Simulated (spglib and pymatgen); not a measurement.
## ZrCl in P-3m1

Space group P-3m1 (No. 164); a = 3.3472 Å, b = 3.3472 Å, c = 9.5681 Å, α = 90.00°, β = 90.00°, γ = 120.00°

```json
[
 {"atom": "Zr", "site": "2d", "symmetry": "3m.", "x": "0.3333", "y": "0.6667", "z": "0.3689"},
 {"atom": "Cl", "site": "2d", "symmetry": "3m.", "x": "0.6667", "y": "0.3333", "z": "0.1810"}
]
```

Task: Expand the sites to the full conventional cell.

Result: 4 atoms, in fractional coordinates:

```csv
atom,x,y,z
Zr,0.3333,0.6667,0.3689
Zr,0.6667,0.3333,0.6311
Cl,0.3333,0.6667,0.8190
Cl,0.6667,0.3333,0.1810
```

Structure: Materials Project mp-1067974, relaxed with DFT. (spglib and pymatgen; tolerance 0.01 Å.)
